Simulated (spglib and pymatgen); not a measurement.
```cif
data_Ni12Sb2Te4
_chemical_formula_sum 'Ni12 Sb2 Te4'
_space_group_name_H-M_alt 'I4mm'
_space_group_IT_number 107
_space_group_name_Hall 'I 4 -2'
_cell_length_a 3.80837
_cell_length_b 3.80837
_cell_length_c 19.24242
_cell_angle_alpha 90.000
_cell_angle_beta 90.000
_cell_angle_gamma 90.000
loop_
_atom_site_label
_atom_site_type_symbol
_atom_site_symmetry_multiplicity
_atom_site_Wyckoff_symbol
_atom_site_fract_x
_atom_site_fract_y
_atom_site_fract_z
_atom_site_occupancy
Ni1 Ni 4 b 0.00000 0.50000 0.40542 1
Ni2 Ni 4 b 0.00000 0.50000 0.09286 1
Ni3 Ni 2 a 0.00000 0.00000 0.99896 1
Ni4 Ni 2 a 0.00000 0.00000 0.69022 1
Sb1 Sb 2 a 0.00000 0.00000 0.49980 1
Te1 Te 2 a 0.00000 0.00000 0.82080 1
Te2 Te 2 a 0.00000 0.00000 0.18385 1
```

### Question
What layers does a cut along (110) meet, and what is the surface unit cell?

### Answer
Surface mesh 5.386 Å × 9.991 Å, angle 105.6°, area 51.82 Å². The stacking repeats (up to a lateral shift) every 2.693 Å. Layers (atoms within 0.1 Å grouped), per mesh:

```csv
layer,height (Å),atoms,gap to next (Å)
1,0.00,Ni4,1.35
2,1.35,Ni2 Sb Te2,1.35
```

The structure is the DFT-relaxed one (GGA, GGA+U or r2SCAN) of Materials Project entry mp-1219798. Analysis: spglib and pymatgen, 0.01 Å.
